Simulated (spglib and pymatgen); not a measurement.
Space group P6/mmm (No. 191); a = b = 5.1482 Å, c = 8.1045 Å, α = β = 90.00°, γ = 120.00°

```
atom  site  symmetry       x       y       z
----  ----  --------  ------  ------  ------
Mg      1a     6/mmm  0.0000  0.0000  0.0000
Mn      6i       2mm  0.5000  0.5000  0.2505
Ge      2e       6mm  0.0000  0.0000  0.3356
Ge      2d      -6m2  0.3333  0.6667  0.5000
Ge      2c      -6m2  0.3333  0.6667  0.0000
```

The cell is strained by -2 % along [111]; perpendicular directions and fractional coordinates are kept.

Task: What space group results, and how do the sites split?

Result: Monoclinic, point group 2/m (order 4, from 24), Pearson symbol mS26. (No energy is implied.) Sites in one of the equivalent settings:

Space group C2/m (No. 12); a = 5.119 Å, b = 8.917 Å, c = 7.989 Å, α = γ = 90.00°, β = 91.05°

```json
[
 {"atom": "Mg", "site": "2a", "symmetry": "2/m", "x": "0.0000", "y": "0.0000", "z": "0.0000"},
 {"atom": "Mn", "site": "8j", "symmetry": "1", "x": "0.2500", "y": "0.2500", "z": "0.2505"},
 {"atom": "Mn", "site": "4i", "symmetry": "m", "x": "0.0000", "y": "0.5000", "z": "0.2505"},
 {"atom": "Ge", "site": "4i", "symmetry": "m", "x": "0.0000", "y": "0.0000", "z": "0.3356"},
 {"atom": "Ge", "site": "4h", "symmetry": "2", "x": "0.5000", "y": "0.1667", "z": "0.5000"},
 {"atom": "Ge", "site": "4g", "symmetry": "2", "x": "0.0000", "y": "0.3333", "z": "0.0000"}
]
```

Structure: Materials Project mp-1211250, relaxed with DFT. Worked out with spglib and pymatgen to 0.01 Å.
